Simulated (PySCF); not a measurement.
Gas-phase reaction: 3 BF₂OH + 3 B₂O₂ = 2 B₃O₃F₃ + B₃O₃H₃

Method: PySCF energies plus ideal-gas RRHO corrections (1 bar). † marks an energy on the PBE0/def2-TZVP geometry and frequencies; other levels use their own. MP2 freezes the core. 6-31G* has spherical d functions here. All species are closed-shell singlets. B3LYP is the form with VWN-RPA correlation. BF₂OH: computed as isolated molecules; such fragments, hydroxides, amides, oligomers or adducts are transient or little studied in the gas. MP2 isn't extrapolated to the basis-set limit; its ΔH°(298 K) is -1200.8 kJ in def2-SVP and -1215.6 kJ in def2-TZVPP. The harmonic model lacks anharmonicity and excited electronic states, which grow with temperature; levels with a mode under 35 cm⁻¹ are left out. Internal rotation in BF₂OH is treated as a harmonic vibration of one conformer, which makes the entropy rough.

ΔH° and ΔS° at 298 K: B3LYP/6-31G* -1343 kJ, -588 J/K; M06-2X/def2-TZVP† -1416 kJ, -588 J/K; MP2/def2-SVP† -1201 kJ, -588 J/K.

With the heat capacities included, give log10 K (1 bar) at 800, 1000, 1400, 1600, 2500 K from B3LYP/6-31G*, M06-2X/def2-TZVP†, MP2/def2-SVP†.


| T (K) | B3LYP/6-31G* | M06-2X/def2-TZVP† | MP2/def2-SVP† |
|---|---|---|---|
| 800 | 56.6 | 61.3 | 47.3 |
| 1000 | 39.1 | 42.8 | 31.6 |
| 1400 | 19.2 | 21.9 | 13.9 |
| 1600 | 13.1 | 15.4 | 8.4 |
| 2500 | -2.2 | -0.7 | -5.2 |
